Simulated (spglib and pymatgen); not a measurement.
Space group P-3m1 (No. 164); a = b = 5.677 Å, c = 7.023 Å, α = β = 90.00°, γ = 120.00°

```csv
atom,site,symmetry,x,y,z
K,1a,-3m.,0.0000,0.0000,0.0000
Fe,1b,-3m.,0.0000,0.0000,0.5000
Mo,2d,3m.,0.3333,0.6667,0.2516
O,2d,3m.,0.3333,0.6667,0.0066
O,6i,.m.,0.1619,0.3238,0.3314
```

### Question
Describe the stacking of atomic layers parallel to (012) and the surface mesh of an ideal cut.

### Answer
Surface mesh 5.677 Å × 12.083 Å, angle 90.0°, area 68.59 Å². The stacking repeats (up to a lateral shift) every 2.857 Å. Layers (atoms within 0.1 Å grouped), per mesh:

| layer | height (Å) | atoms | formal charge | gap to next (Å) |
|---|---|---|---|---|
| 1 | 0.00 | O4 | -8 | 0.51 |
| 2 | 0.52 | O | -2 | 0.43 |
| 3 | 0.95 | Mo | +6 | 0.49 |
| 4 | 1.43 | O2 Fe K | 0 | 0.49 |
| 5 | 1.92 | Mo | +6 | 0.43 |
| 6 | 2.35 | O | -2 | 0.51 |

With formal charges K +1, Fe +3, Mo +6, O -2: the layers are charged, but a repeat unit that starts at layer 4 has no dipole, Tasker type II (non-polar for that cut).

The structure is the DFT-relaxed one (GGA, GGA+U or r2SCAN) of Materials Project entry mp-19362. Analysis: spglib and pymatgen, 0.01 Å.
